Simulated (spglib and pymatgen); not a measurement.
EuMgF$_{4}$: one structure

```
EuMgF4
1.0
    2.04248    -7.47931     0.00000
    2.04248     7.47931     0.00000
    0.00000     0.00000     5.60793
Eu Mg F
2 2 8
Direct
  0.66701   0.33299   0.75000
  0.33299   0.66701   0.25000
  0.08862   0.91138   0.25000
  0.91138   0.08862   0.75000
  0.00000   0.00000   0.00000
  0.00000   0.00000   0.50000
  0.18700   0.81300   0.49664
  0.81300   0.18700   0.50336
  0.81300   0.18700   0.99664
  0.18700   0.81300   0.00336
  0.39924   0.60076   0.75000
  0.60076   0.39924   0.25000
```

**Question.** Determine the space group and list the independent atoms.

**Answer.** Orthorhombic, point group mmm, Pearson symbol oS24; the primitive cell holds 12 atoms. Sites, in one of the equivalent choices of origin:

Space group Cmcm (No. 63); a = 4.085 Å, b = 14.959 Å, c = 5.608 Å, α = 90.00°, β = 90.00°, γ = 90.00°

```json
[
 {"atom": "Eu", "site": "4c", "symmetry": "m2m", "x": "0.0000", "y": "0.6670", "z": "0.2500"},
 {"atom": "Mg", "site": "4c", "symmetry": "m2m", "x": "0.0000", "y": "0.0886", "z": "0.7500"},
 {"atom": "F", "site": "4a", "symmetry": "2/m..", "x": "0.0000", "y": "0.0000", "z": "0.0000"},
 {"atom": "F", "site": "8f", "symmetry": "m..", "x": "0.0000", "y": "0.1870", "z": "0.5034"},
 {"atom": "F", "site": "4c", "symmetry": "m2m", "x": "0.0000", "y": "0.3992", "z": "0.2500"}
]
```

Structure: Materials Project mp-9539, relaxed with DFT. By spglib and pymatgen, symprec 0.01 Å.
